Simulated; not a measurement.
Space group Fm-3m (No. 225); a = 4.662 Å, b = 4.662 Å, c = 4.662 Å, α = 90.00°, β = 90.00°, γ = 90.00°

```csv
atom,site,symmetry,x,y,z
Si,4a,m-3m,0.0000,0.0000,0.0000
Co,4b,m-3m,0.5000,0.5000,0.5000
```

### Question
What layers does a cut along (111) meet, and what is the surface unit cell?

### Answer
Surface mesh 3.297 Å × 3.297 Å, angle 120.0°, area 9.41 Å². The stacking repeats (up to a lateral shift) every 2.692 Å. Layers (atoms within 0.1 Å grouped), per mesh:

```csv
layer,height (Å),atoms,gap to next (Å)
1,0.00,Co,1.35
2,1.35,Si,1.35
```

Cell and atoms are relaxed ones (PBE, not spin-polarised, no dispersion term). The cell is a decorated prototype, which may or may not be a known phase. (spglib and pymatgen; tolerance 0.01 Å.)
